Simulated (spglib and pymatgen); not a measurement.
## Mn₅SiB₂ structure problem

Space group I4/mcm (No. 140); a = b = 5.559 Å, c = 10.329 Å, α = β = γ = 90.00°

```json
[
 {"atom": "Mn", "site": "4c", "symmetry": "4/m..", "x": "0.0000", "y": "0.0000", "z": "0.0000"},
 {"atom": "Mn", "site": "16l", "symmetry": "..m", "x": "0.3332", "y": "0.1668", "z": "0.1371"},
 {"atom": "Si", "site": "4a", "symmetry": "422", "x": "0.0000", "y": "0.0000", "z": "0.2500"},
 {"atom": "B", "site": "8h", "symmetry": "m.2m", "x": "0.1210", "y": "0.3790", "z": "0.0000"}
]
```

Problem. Which lines does a powder of this crystal give with Co Kα radiation (λ = 1.79026 Å)?

Solution. Simulated powder pattern, Co Kα, λ = 1.79026 Å (kinematic, ideal powder, no thermal factors, no anomalous dispersion; the 30 strongest lines at most, above 1 %, up to 2θ = 90°):

```
2θ (°)  I/Imax (%)    hkl
------  ----------  -----
19.96          1.1  (002)
26.33          2.9  (110)
33.26          5.7  (112)
37.58          2.1  (200)
40.56           15  (004)
42.91          8.2  (202)
43.48           75  (211)
49.01           45  (114)
52.73          100  (213)
54.19           20  (220)
56.48           64  (204)
61.23           55  (310)
62.66          6.1  (006)
68.58           11  (215)
84.07           13  (411)
86.19          5.0  (330)
87.46          1.2  (226)
87.78          9.6  (008)
89.63          1.3  (332)
89.73           21  (217)
```

Structure: Materials Project mp-1189157, relaxed with DFT. Analysis: spglib and pymatgen, 0.01 Å.
